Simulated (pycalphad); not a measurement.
# Phase fractions of Mn-11.46Ti (at.%)

Computed with pycalphad from the COST 507 light-alloy database (1999), at 1 atm. The data set is of 1999 and partly superseded. Phase fractions are per mole of atoms. Diffusion is slow at the low end, where real alloys seldom reach equilibrium.

```json
[
 {"T (°C)": "1227", "LIQUID": "1.000", "BCC_A2": "-", "MN4TI": "-", "CUB_A13": "-", "CBCC_A12": "-", "LAVES_C14": "-"},
 {"T (°C)": "1127", "LIQUID": "-", "BCC_A2": "-", "MN4TI": "0.342", "CUB_A13": "0.658", "CBCC_A12": "-", "LAVES_C14": "-"},
 {"T (°C)": "1027", "LIQUID": "-", "BCC_A2": "-", "MN4TI": "0.052", "CUB_A13": "-", "CBCC_A12": "0.948", "LAVES_C14": "-"},
 {"T (°C)": "677", "LIQUID": "-", "BCC_A2": "-", "MN4TI": "-", "CUB_A13": "-", "CBCC_A12": "1.000", "LAVES_C14": "-"},
 {"T (°C)": "577", "LIQUID": "-", "BCC_A2": "-", "MN4TI": "-", "CUB_A13": "-", "CBCC_A12": "0.980", "LAVES_C14": "0.020"},
 {"T (°C)": "477", "LIQUID": "-", "BCC_A2": "-", "MN4TI": "-", "CUB_A13": "-", "CBCC_A12": "0.955", "LAVES_C14": "0.045"},
 {"T (°C)": "377", "LIQUID": "-", "BCC_A2": "-", "MN4TI": "-", "CUB_A13": "-", "CBCC_A12": "0.928", "LAVES_C14": "0.072"},
 {"T (°C)": "277", "LIQUID": "-", "BCC_A2": "-", "MN4TI": "-", "CUB_A13": "-", "CBCC_A12": "0.901", "LAVES_C14": "0.099"}
]
```

Database names, with the compositions (at.%) that they take in these runs: MN4TI: Mn 82 Ti 18; LAVES_C14: Mn 67-69 Ti 31-33. BCC_A2 is bcc; CBCC_A12 is α-Mn; CUB_A13 is β-Mn.
